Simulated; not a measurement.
**Step by step: formation energy of MgS (wurtzite, P6₃mc) from the elements**

Consider the formation energy of MgS (wurtzite, P6₃mc) from the elements. Reaction: S (Fddd) + Mg (hcp) → MgS (wurtzite). A negative value means that the right-hand side lies lower. The value is per atom of the solid.

MgS (wurtzite, P6₃mc), 4 atoms in the cell, strained: lattice held at the given values; this is a cell whose start was taken from, or built on, an entry of a structure database, and that this text hasn't matched to a measured one. Conventional cell: a = 4.0346 Å, b = 4.0346 Å, c = 6.4323 Å, α = 90.00°, β = 90.00°, γ = 120.00°.

The program with PAW potentials; structures come from PBE+D3(BJ) relaxations, nuclei static, no net charge. The program runs with its PAW set soft_1. Other levels take these structures. The lattices are those relaxed with PBE+D3(BJ) or held as stated, so at other levels the solids can be strained. Larger cells are relaxed from a start prepared with the learned potential CHGNet, on a coarser mesh till forces fall under 0.03 eV/Å, which some starts already meet. Space groups of crystals are read within 0.01 Å.

Total energies of the cells in eV, at zero smearing width. They compare only within one column; the weights balance every element.

```tsv
cell	atoms	weight	r2SCAN+D4
MgS (wurtzite)	4	+16	-5671.39679
S (Fddd)	32	−1	-28989.13610
Mg (hcp)	2	−16	-3852.85897
```

r2SCAN+D4: 16 × (-5671.39679) − (-28989.13610) − 16 × (-3852.85897) = -107.469 eV; dividing by 64 atoms gives -1.68 eV/atom.

What follows from the r2SCAN+D4 value: A formula unit of MgS has 2 atoms, so it forms with -1.6792 × 2 = -3.358 eV, or -324.0 kJ/mol at 96.485 kJ/mol per eV.
